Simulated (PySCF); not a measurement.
Gas-phase reaction: 2 GaF + 4 F → Ga2F6

Method: PySCF energies plus ideal-gas RRHO corrections (1 bar). † marks an energy on the PBE0/def2-TZVP geometry and frequencies; other levels use their own. Open shells (unrestricted): F (multiplicity 2, electronic degeneracy 6); the rest are closed-shell singlets. Spin-orbit splitting is ignored; it lowers the true energy and changes the entropy of F. B3LYP is the form with VWN-RPA correlation. Ga: all electrons, no relativistic terms. Ga2F6: computed as isolated molecules; such fragments, hydroxides, amides, oligomers or adducts are transient or little studied in the gas. The harmonic model lacks anharmonicity and excited electronic states, which grow with temperature; levels with a mode under 35 cm⁻¹ are left out. Soft modes under 120 cm⁻¹ make the harmonic entropy rough for Ga2F6.

```json
[
 {"level": "B3LYP/def2-TZVP†", "ΔE electronic, kJ": "-1711", "ΔH°(298 K), kJ": "-1693", "ΔS°(298 K), J/K": "-669", "ΔG°(600 K), kJ": "-1292"},
 {"level": "BLYP/def2-TZVP†", "ΔE electronic, kJ": "-1707", "ΔH°(298 K), kJ": "-1688", "ΔS°(298 K), J/K": "-669", "ΔG°(600 K), kJ": "-1287"},
 {"level": "M06-2X/def2-TZVP†", "ΔE electronic, kJ": "-1875", "ΔH°(298 K), kJ": "-1857", "ΔS°(298 K), J/K": "-669", "ΔG°(600 K), kJ": "-1456"},
 {"level": "PBE/def2-SVP", "ΔE electronic, kJ": "-1882", "ΔH°(298 K), kJ": "-1865", "ΔS°(298 K), J/K": "-665", "ΔG°(600 K), kJ": "-1467"},
 {"level": "PBE0/def2-QZVP†", "ΔE electronic, kJ": "-1766", "ΔH°(298 K), kJ": "-1748", "ΔS°(298 K), J/K": "-669", "ΔG°(600 K), kJ": "-1347"},
 {"level": "PBE0/def2-TZVP", "ΔE electronic, kJ": "-1758", "ΔH°(298 K), kJ": "-1740", "ΔS°(298 K), J/K": "-669", "ΔG°(600 K), kJ": "-1339"},
 {"level": "r2SCAN/def2-TZVP†", "ΔE electronic, kJ": "-1839", "ΔH°(298 K), kJ": "-1821", "ΔS°(298 K), J/K": "-669", "ΔG°(600 K), kJ": "-1420"}
]
```
ΔH° is lowest at PBE/def2-SVP and highest at BLYP/def2-TZVP†. No reference value is set beside these.
